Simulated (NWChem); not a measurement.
```json
[
 {"": "A", "SMILES": "[Pb]([Br])[SiH3]", "formula": "PbSiH3Br, singlet", "geometry optimised at": "PBE0/def2-SVP"},
 {"": "B", "SMILES": "[O+]#[C-]->[Cu][Br]", "formula": "CBrCuO", "geometry optimised at": "PBE0/def2-SVP"},
 {"": "C", "SMILES": "[O+]#[C-]->[Cu][F]", "formula": "CCuFO", "geometry optimised at": "PBE0/def2-SVP"},
 {"": "D", "SMILES": "[O+]#[C-]->[Cu][I]", "formula": "CCuIO", "geometry optimised at": "PBE0/def2-SVP"}
]
```

**Question.** Rank by vertical ionisation energy (ΔSCF), lowest first, as NWChem gives it at PBE0/def2-SVP; def2 core potentials past Kr.

**Answer.** A (8.30 eV), D (8.97 eV), B (9.58 eV), C (10.42 eV)
